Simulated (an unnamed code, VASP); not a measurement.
**MoWSeS3 (2H-MoSSe under 2H-WS2, AA'): VASP beside the unnamed code**

Aim: how closely do two programs agree when they are given the same cell, functional and k mesh? Of the first pair: The structure shown is the start of the unnamed-code relaxation below; VASP solves that cell, so the two are compared at the walk's first step.

Main program and level: unnamed code; plane waves, with VASP 6.6.1 beside it; PBE with D3(BJ).

**1. Set-up**

The cell holds 6 atoms: 1 Se, 1 Mo, 3 S and 1 W. Cell: a = 3.215 Å, b = 3.215 Å, c = 43.537 Å, α = 90.0°, β = 90.0°, γ = 120.0°. Vacuum lies along c. The height across the vacuum is the one that the program set for its solve, not the one typed.

**2. The unnamed code: relaxation, PBE with D3(BJ)**

The unnamed code runs on its default PAW (the set named soft_2) files.

The two programs are compared at the cell with which this relaxation starts, whose forces are those of its first step.

input.yaml

```yaml
crystal:
  lattice:
    - [3.215, 0.0, 0.0]
    - [-1.6075, 2.7842716732, 0.0]
    - [0.0, 0.0, 25.8686916092]
  atoms:
    - { symbol: Se, position: [0.3333333333, 0.6666666667, 0.3092541409] }
    - { symbol: Mo, position: [0.0, 0.0, 0.3791620238] }
    - { symbol: S, position: [0.3333333333, 0.6666666667, 0.4404193126] }
    - { symbol: S, position: [0.0, 0.0, 0.5563896155] }
    - { symbol: W, position: [0.3333333333, 0.6666666667, 0.6235677373] }
    - { symbol: S, position: [0.0, 0.0, 0.6907458591] }
  periodic: [true, true, false]
kpoints:
  mp_grid: { grid: [12, 12, 1] }
hamiltonian:
  xc: pbe
  dispersion: d3bj
scf:
  occupations: { method: fermi_dirac, width: 0.05 }
relax:
  f_tol: 0.01
  max_steps: 90
  cell: {}
```

Run with:

```
dft run input.yaml --threads 4 --pin off --max-ram 8192MiB --backend cpu --events-out ev --progress --plain --runs-dir out
```

Numbers of over 12 decimals in the logs are rounded to 6 here.

What it wrote:

```text
Warning: crystal.periodic: the lattice vector that does not repeat stood 0.000° off the slab's normal, 25.869 Å along it as the deck builds it. The run solves the slab on a vector along the normal, 43.537 Å long, with every atom where it was (on the deck's vector they left 16.00 Å outside them, and the widest stretch free of ions among them is 3.00 Å). A fractional position that the run reports is one of the run's ce [...]
crystal.periodic: the lattice vector that does not repeat stood 0.000° off the slab's normal, 25.869 Å along it as the deck builds it. The run solves the slab on a vector along the normal, 43.537 Å long, with every atom where it was (on the deck's vector they left 16.00 Å outside them, and the widest stretch free of ions among them is 3.00 Å). A fractional position that the run reports is one of the run's cell, which [...]
Engine: dft, aarch64-unknown-linux-gnu
Pseudopotentials: kind: paw
Pseudopotential: Se, paw, valence charge 16, recommended cutoff 420 eV (normal), Se.paw
Pseudopotential: Mo, paw, valence charge 14, recommended cutoff 420 eV (normal), Mo.paw
Pseudopotential: S, paw, valence charge 6, recommended cutoff 420 eV (normal), S.paw
Pseudopotential: W, paw, valence charge 14, recommended cutoff 420 eV (normal), W.paw
Functional definition: PBE
  parameter kappa = 0.804
  parameter beta = 0.066725
  exchange = pbe_x(kappa = kappa, mu = beta*pi^2/3)
  correlation = pbe_c(beta = beta)
Crystal: 6 atoms, lattice volume = 389.722 Å³
Basis set: ecut = 420 eV, 7729 PW (Γ), exchange–correlation on 48×48×600 points (8 copies of the dense FFT grid, shifted against one another)
Bands: 38, of which v1, the nominal top of the filled ones, is band 31 counted from 1 (30 counted from 0)
Symmetry: 6 space group operations
Space group: P3m1 (ITA 156), of the structure as read, at distance tolerance 7.3e-5 Å
k-points: 19 of 144 (time reversal used)
Non-local potential: Se, projectors of the file, l = 0: 2, l = 1: 2, l = 2: 3, l = 3: 1
Non-local potential: Mo, projectors of the file, l = 0: 3, l = 1: 2, l = 2: 2, l = 3: 1
Non-local potential: S, projectors of the file, l = 0: 2, l = 1: 2, l = 2: 2
Non-local potential: W, projectors of the file, l = 0: 3, l = 1: 2, l = 2: 2, l = 3: 1
PAW form: soft (Blöchl's): semilocal exchange-correlation on the pseudo side does not see the compensation charge
PAW one-centre angular grid: Se, 590 points (default); XC on 64 Gauss nodes
PAW one-centre angular grid: Mo, 590 points (default); XC on 64 Gauss nodes
PAW one-centre angular grid: S, 110 points (default); XC on 64 Gauss nodes
[...]
iter 1 solved again at ethr=2.25e-5 eV; its pass at ethr=3.10e-3 eV (dr2=1.40e-2 eV) is discarded
SCF iter   1: F=—  HF=-23523.112192 eV  |F-HF|=—  |Δ(HF+E_count)|=         —  Δρ=2.20e-3  dr2=1.40e-2  ethr=2.25e-5  ⟨swp⟩=4.1  Hψ=4956  notcnv=0
preconditioner: auto → Resta (q_TF=auto, 2.015 Å⁻¹)  ε∞=2.9  [insulator: Δε(μ)=0.985 eV  Ē_g=8.177 eV  σ=0.050 eV  W_gap=1.00  n_scr=26 (ndim 8)  ℏωp=11.4 eV  f_vac=0.700  D(μ)=0.00/eV (n_scr^D=0)  ε∞_Penn≈2.9  vacuum switching on, ρ_ref=4.8e-3 e/Å³]
SCF iter   2: F=—  HF=-23523.110848 eV  |F-HF|=—  |Δ(HF+E_count)|=   1.34e-3  Δρ=1.06e-3  dr2=7.90e-3  ethr=2.25e-5  ⟨swp⟩=2.2  Hψ=888  notcnv=0
SCF iter   3: F=—  HF=-23523.110945 eV  |F-HF|=—  |Δ(HF+E_count)|=   9.63e-5  Δρ=8.04e-4  dr2=9.15e-3  ethr=1.27e-5  ⟨swp⟩=2.9  Hψ=1157  notcnv=0
SCF iter   4: F=—  HF=-23523.110295 eV  |F-HF|=—  |Δ(HF+E_count)|=   6.50e-4  Δρ=1.81e-4  dr2=3.94e-4  ethr=1.27e-5  ⟨swp⟩=2.4  Hψ=904  notcnv=0
SCF iter   5: F=—  HF=-23523.110115 eV  |F-HF|=—  |Δ(HF+E_count)|=   1.80e-4  Δρ=1.18e-4  dr2=5.34e-5  ethr=6.36e-7  ⟨swp⟩=3.3  Hψ=1343  notcnv=0
SCF iter   6: F=—  HF=-23523.110116 eV  |F-HF|=—  |Δ(HF+E_count)|=   1.10e-6  Δρ=4.77e-5  dr2=2.16e-5  ethr=8.61e-8  ⟨swp⟩=3.1  Hψ=1488  notcnv=0
SCF iter   7: F=—  HF=-23523.110114 eV  |F-HF|=—  |Δ(HF+E_count)|=   1.79e-6  Δρ=2.09e-5  dr2=2.14e-6  ethr=3.48e-8  ⟨swp⟩=2.9  Hψ=1212  notcnv=0
SCF iter   8: F=—  HF=-23523.110114 eV  |F-HF|=—  |Δ(HF+E_count)|=   9.65e-8  Δρ=1.13e-5  dr2=9.82e-7  ethr=9.68e-10  ⟨swp⟩=8.1  Hψ=3696  notcnv=0
SCF iter   9: F=-23523.110114 eV  HF=-23523.110114 eV  |F-HF|=1.86e-7  |Δ(HF+E_count)|=   2.44e-8  Δρ=7.08e-6  dr2=3.21e-7  ethr=9.68e-10  ⟨swp⟩=5.5  Hψ=2631  notcnv=0
SCF 4 converged in 9 iterations: F = -23523.110114 eV  dr2 = 3.21e-7
relax step   4: F+E_penalty+E_count = -23523.11011358 eV  Δ(F+E_penalty+E_count) = -2.378e-3 eV  max|allowed force component| = 2.096e-2 eV/Å  Δτ_max = 0.0438 Å  P = -0.065 N/m  Ω = 382.384 Å³  energy of the carried Pulay correction = +2.745e-4 eV  fix = [c, alpha, beta]  reactions: c -0.000 N/m  (9 SCF iters, dr2 threshold 6.00e-7 eV, accepted)
[...]
relax step   5: F+E_penalty+E_count = -23523.11043469 eV  Δ(F+E_penalty+E_count) = -3.211e-4 eV  max|allowed force component| = 4.414e-3 eV/Å  Δτ_max = 0.0156 Å  P = -0.034 N/m  Ω = 382.377 Å³  energy of the carried Pulay correction = +2.748e-4 eV  fix = [c, alpha, beta]  reactions: c -0.000 N/m  (10 SCF iters, dr2 threshold 2.74e-8 eV, accepted)
[...]
relax step   6: F+E_penalty+E_count = -23523.11012205 eV  Δ(F+E_penalty+E_count) = +3.126e-4 eV  max|allowed force component| = 4.497e-3 eV/Å  Δτ_max = 0.0000 Å  P = -0.030 N/m  Ω = 382.377 Å³  fix = [c, alpha, beta]  reactions: c -0.000 N/m  stress off target by 3.02e-2 N/m on what of the cell is left free  SCF on the basis re-selected at this cell (its energy is not comparable with the rows above)  (8 SCF iters)
basis re-selected at this cell: Δ(F+E_penalty+E_count) = +3.126e-4 eV, ΔP = +0.003 N/m vs the last step (what re-selecting the basis moved, of the pressure what is left beyond the Pulay correction that the steps carried, after the strain that the cell walked since its last selection, with what the two solves' SCF thresholds leave and, on support functions, any second-order correction that the steps lacked; it is no m [...]
SCF converged after 8 iterations
Free energy (F): -23523.110122 eV
Harris-Foulkes:  -23523.110122 eV  (|F-HF|=3.64e-11)
Internal energy: -23523.110119 eV  (E = F + TS)
E sigma→0 (E₀):  -23523.110121 eV
Entropy (-TS):   -0.000003 eV (-0.000 meV/atom)
Fermi energy:    -4.460820 eV
--- Per-component energies (eV) ---
  E_band       = -1708.876377
  E_kinetic    = 1335.068379
  E_local      = -279828.719937  (includes V_loc(G=0)·N_el)
  E_nonlocal   = -367.085932
  E_hartree    = 139024.108622
  E_xc         = -848.268646
  E_vxc        = -831.454064  (∫ρ·V_xc dr)
  E_paw        = -15475.914650  (= ΣΔE_a)
  E_vpaw       = -64.901425  (= ΣTr[D̂ρ^β])
  E_aug_tail   = -0.000613  (compensation charges beyond the density's cutoff)
  E_ewald      = 132639.983731
  E_disp       = -2.281072  (pairwise vdW)
  E_smearing   = -0.000003  (= −TS)
  E_closure    = -0.000000  (closes the sum)
  Σ components = -23523.110122   (vs F -23523.110122, Δ=0.00e0)
--- Forces (eV/Å), atoms counted from 1 ---
  atom   1  Se     0.00000000    -0.00000000     0.00070120
  atom   2  Mo    -0.00000000    -0.00000000     0.00053170
  atom   3  S      0.00000000    -0.00000000     0.00139923
  atom   4  S      0.00000000     0.00000000    -0.00449664
  atom   5  W      0.00000000    -0.00000000    -0.00232127
  atom   6  S     -0.00000000     0.00000000     0.00418518
  max |Σ_I F_I| component: 5.84e-7 eV/Å
--- 2D stress c σ (N/m, compression-positive) ---
       -0.030197       0.000000      -0.000000
        0.000000      -0.030197      -0.000000
       -0.000000      -0.000000      -0.000000
  P = ½ c Tr σ = -0.0302 N/m
--- Relaxed structure (5 steps of the walk, 5 accepted, 1 SCFs on fresh bases) ---
  F+E_penalty+E_count = -23523.11012205 eV   max|allowed force component| = 4.497e-3 eV/Å   (the final SCF, on the basis selected at the relaxed cell)
  cell:  # Å, volume = 382.3766 Å³
    - [3.184558, 0.0, 0]
    - [-1.592279, 2.757908, 0]
    - [0, 0, 43.537383]
  atoms:
    - { symbol: Se, position: [0.333333, 0.666667, 0.188860] }
    - { symbol: Mo, position: [0, -3.700743415524894e-17, 0.228378] }
    - { symbol: S, position: [0.333333, 0.666667, 0.263799] }
    - { symbol: S, position: [0, -3.700743415524894e-17, 0.331114] }
    - { symbol: W, position: [0.333333, 0.666667, 0.367056] }
    - { symbol: S, position: [0, -3.700743415524894e-17, 0.403035] }
```

It took 48 s on 4 threads of Arm Neoverse V1, shared host; peak memory 0.85 GiB.

**3. VASP: single point, PBE with D3(BJ), start cell, pair 1**

The same cell, functional, mesh and smearing now go to VASP, with its own data sets.

Lines of VASP's logs that name or quote its potential files are left out.

INCAR

```
SYSTEM = MoWSeS3
PREC = Accurate
ENCUT = 520
EDIFF = 1E-06
NELM = 120
ISMEAR = -1
SIGMA = 0.05
LREAL = .FALSE.
ALGO = Normal
GGA = PE
IVDW = 12
NBANDS = 28
LASPH = .TRUE.
LORBIT = 11
LWAVE = .FALSE.
LCHARG = .FALSE.
ISIF = 2
LDIPOL = .TRUE.
IDIPOL = 3
DIPOL = 0.5 0.5 0.297
LVHAR = .TRUE.
GGA_COMPAT = .FALSE.
EFERMI = MIDGAP
NELMDL = -8
KPAR = 2
```

POSCAR

```
MoWSeS3
1.0
    3.2150000000      0.0000000000      0.0000000000
   -1.6075000000      2.7842720000      0.0000000000
    0.0000000000      0.0000000000     43.5373830000
Se Mo S W
1 1 3 1
Direct
    0.3333332735      0.6666665469      0.1837501349
    0.0000000000      0.0000000000      0.2252874271
    0.3333332735      0.6666665469      0.2616847917
    0.0000000000      0.0000000000      0.3305910923
    0.0000000000      0.0000000000      0.4104218207
    0.3333332735      0.6666665469      0.3705064450
```

KPOINTS

```
Automatic mesh
0
Gamma
12 12 1
0 0 0
```

Potentials, in the order of the species: Se, Mo_sv, S and W (PBE family, release 64).

Run with:

```
mpirun -np 2 vasp_std
```

What it wrote:

```text
[banner, memory and clock lines left out]
running    2 mpi-ranks, on    1 nodes
 distrk:  each k-point on    1 cores,    2 groups
 distr:  one band on    1 cores,    1 groups

 POSCAR found type information on POSCAR SeMoS W
 POSCAR found :  4 types and       6 ions
 LDA part: xc-table for (Slater+PW92), standard interpolation
 POSCAR, INCAR and KPOINTS ok, starting setup
 FFT: planning ... GRIDC
 FFT: planning ... GRID_SOFT
 FFT: planning ... GRID
 WAVECAR not read
 entering main loop
       N       E                     dE             d eps       ncg     rms          rms(c)
DAV:   1     0.303483636721E+03    0.30348E+03   -0.19279E+04  1368   0.120E+03
DAV:   2    -0.109989569959E+02   -0.31448E+03   -0.30748E+03  1544   0.245E+02
DAV:   3    -0.460245149648E+02   -0.35026E+02   -0.34745E+02  1272   0.802E+01
DAV:   4    -0.470035009263E+02   -0.97899E+00   -0.97274E+00  1500   0.144E+01
DAV:   5    -0.470284664560E+02   -0.24966E-01   -0.24915E-01  1560   0.219E+00
DAV:   6    -0.470292093974E+02   -0.74294E-03   -0.74271E-03  1552   0.375E-01
DAV:   7    -0.470292402299E+02   -0.30833E-04   -0.30828E-04  1608   0.660E-02
DAV:   8    -0.470292411858E+02   -0.95583E-06   -0.95561E-06  1344   0.110E-02    0.285E+01
DAV:   9    -0.448643239435E+02    0.21649E+01   -0.19798E+01  1440   0.222E+01    0.128E+01
DAV:  10    -0.445684430476E+02    0.29588E+00   -0.12705E+01  1332   0.179E+01    0.811E+00
DAV:  11    -0.439514167218E+02    0.61703E+00   -0.25972E+00  1300   0.878E+00    0.234E+00
DAV:  12    -0.439447630373E+02    0.66537E-02   -0.30764E-01  1448   0.267E+00    0.782E-01
DAV:  13    -0.439390612834E+02    0.57018E-02   -0.50665E-02  1440   0.113E+00    0.590E-01
DAV:  14    -0.439381489138E+02    0.91237E-03   -0.94675E-03  1392   0.523E-01    0.338E-01
[...]
DAV:  23    -0.439370408406E+02   -0.33125E-04   -0.73725E-07   972   0.332E-03    0.192E-03
DAV:  24    -0.439370654073E+02   -0.24567E-04   -0.34594E-07   924   0.203E-03    0.138E-03
DAV:  25    -0.439370828373E+02   -0.17430E-04   -0.44602E-07   956   0.171E-03    0.982E-04
DAV:  26    -0.439370972216E+02   -0.14384E-04   -0.29385E-07   892   0.155E-03    0.883E-04
DAV:  27    -0.439371049401E+02   -0.77185E-05   -0.17287E-07   820   0.104E-03    0.326E-04
DAV:  28    -0.439371071827E+02   -0.22426E-05   -0.27547E-08   688   0.510E-04    0.213E-04
DAV:  29    -0.439371098575E+02   -0.26748E-05   -0.78320E-08   804   0.603E-04    0.186E-04
DAV:  30    -0.439371100641E+02   -0.20659E-06   -0.28832E-09   628   0.242E-04
   1 F= -.46089607E+02 E0= -.46089606E+02  d E =-.224208E-05
```

OUTCAR, selected parts (step 3):

```text
ion  position               nearest neighbor table
   1  0.333  0.667  0.184-   2 2.59   2 2.59   2 2.59
   2  0.000  0.000  0.225-   3 2.44   3 2.44   3 2.44   1 2.59   1 2.59   1 2.59
   3  0.333  0.667  0.262-   2 2.44   2 2.44   2 2.44
   4  0.000  0.000  0.331-   6 2.54   6 2.54   6 2.54
   5  0.000  0.000  0.410-   6 2.54   6 2.54   6 2.54
   6  0.333  0.667  0.371-   4 2.54   4 2.54   4 2.54   5 2.54   5 2.54   5 2.54

  LATTYP: Found a hexagonal cell.
 ALAT       =     3.2150000000
 C/A-ratio  =    13.5419542768

 Subroutine GETGRP returns: Found  6 space group operations
 (whereof  6 operations were pure point group operations)

The static configuration has the point symmetry C_3v.

 Found     19 irreducible k-points:

   k-points           NKPTS =     19   k-points in BZ     NKDIM =     19   number of bands    NBANDS=     28

   dimension x,y,z NGX =    24 NGY =   24 NGZ =  324
   dimension x,y,z NGXF=    48 NGYF=   48 NGZF=  648

   ENCUT  =  520.0 eV  38.22 Ry    6.18 a.u.   5.98  5.98 80.95*2*pi/ulx,y,z

   NELECT =      44.0000    total number of electrons

 k-points in reciprocal lattice and weights: Automatic mesh
   0.00000000  0.00000000  0.00000000       0.007
   0.08333333 -0.00000000  0.00000000       0.042
   0.16666667  0.00000000  0.00000000       0.042
   0.25000000 -0.00000000  0.00000000       0.042
   0.33333333 -0.00000000  0.00000000       0.042
   0.41666667  0.00000000  0.00000000       0.042
   0.50000000 -0.00000000  0.00000000       0.021
   0.08333333  0.08333333  0.00000000       0.042
   0.16666667  0.08333333  0.00000000       0.083
[...]
0.33333333  0.25000000  0.00000000       0.083
   0.33333333  0.33333333  0.00000000       0.014

 dipolmoment           0.000000      0.000000      0.038381 electrons x Angstroem

 average (electrostatic) potential at core
       1 -60.3976       2 -83.8972       3 -93.5561       4 -93.4127       5 -93.3957
       6 -48.0688

 E-fermi :  -1.4352

 k-point     1 :       0.0000    0.0000    0.0000
  band No.  band energies     occupation
    ...
     18      -3.1133      2.00000
     19      -2.9439      2.00000
     20      -2.9439      2.00000
     21      -2.7606      2.00000
     22      -2.0040      1.99998
     23       0.4527      0.00000
     24       0.4527      0.00000
     25       0.5554      0.00000
     26       0.5554      0.00000
     27       0.7016      0.00000
    ...

 k-point     2 :       0.0833   -0.0000    0.0000
  band No.  band energies     occupation
    ...
     18      -3.2060      2.00000
     19      -3.1130      2.00000
     20      -3.0514      2.00000
     21      -2.7313      2.00000
     22      -2.1076      2.00000
     23       0.2226      0.00000
     24       0.2940      0.00000
     25       0.3835      0.00000
     26       0.4192      0.00000
     27       0.5537      0.00000
    ...

 k-point     3 :       0.1667    0.0000    0.0000
  band No.  band energies     occupation
    ...
     18      -3.4911      2.00000
     19      -3.4239      2.00000
     20      -3.3705      2.00000
     21      -2.7701      2.00000
     22      -2.4734      2.00000
     23      -0.4026      0.00000
     24      -0.1519      0.00000
     25       0.2034      0.00000
     26       0.3129      0.00000
     27       0.3257      0.00000
    ...

 Edisp (eV)   -2.15250

  Total      -6.24441    -6.24441   -14.30813     0.00000     0.00000     0.00000
  in kB     -25.67126   -25.67127   -58.82184     0.00000     0.00000     0.00000
  external pressure =      -36.72 kB  Pullay stress =        0.00 kB

  energy-cutoff  :      520.00
  volume of cell :      389.72
      direct lattice vectors                 reciprocal lattice vectors
     3.215000000  0.000000000  0.000000000     0.311041991  0.179580156  0.000000000
    -1.607500000  2.784272000  0.000000000     0.000000000  0.359160312  0.000000000
     0.000000000  0.000000000 43.537383000     0.000000000  0.000000000  0.022968767

 POSITION                                       TOTAL-FORCE (eV/Angst)
 -----------------------------------------------------------------------------------
      0.00000      1.85618      8.00000        -0.000000      0.000000      1.370005
      0.00000      0.00000      9.80842         0.000000      0.000000     -0.394265
      0.00000      1.85618     11.39307         0.000000      0.000000     -0.924353
      0.00000      0.00000     14.39307         0.000000      0.000000      2.859411
      0.00000      0.00000     17.86869         0.000000      0.000000     -2.896626
      0.00000      1.85618     16.13088         0.000000     -0.000000     -0.014173
 -----------------------------------------------------------------------------------
    total drift:                               -0.000000      0.000282     -0.000014

  FREE ENERGIE OF THE ION-ELECTRON SYSTEM (eV)
  ---------------------------------------------------
  free  energy   TOTEN  =       -46.0896070043 eV

  energy  without entropy=      -46.0896047622  energy(sigma->0) =      -46.08960588

 vacuum level on the upper side and lower side of the slab         3.639         2.864

 total charge
# of ion       s       p       d       tot
------------------------------------------
    1        1.482   2.295   0.055   3.832
    2        2.269   6.184   3.875  12.328
    3        1.364   2.315   0.000   3.679
    4        1.366   2.275   0.000   3.642
    5        1.364   2.277   0.000   3.641
    6        0.501   0.569   3.944   5.014
--------------------------------------------------
tot          8.346  15.915   7.875  32.135

[... 3 further parts left out ...]
```

This run has no spin polarisation, so a moment on Mo and W, if there is one, isn't seen. The data set W keeps the semicore shell frozen, which is cheaper and a little less accurate.

(Part 1 of 2 ends here.)

[Lines on the potential files, build, host, timing and source positions are cut from VASP's logs without a mark.]

[Logs are printed without paths, hosts, clocks, repeated set-up lines and the standing remarks that a program may print on its own settings, such as how far it seeks lower states.]

[Hosts, paths, dates, database ids (printed as entryN), source tags and the programs' standing remarks are cut or masked in the printed files.]

[VASP runs that did not converge can be left out without a line of their own.]
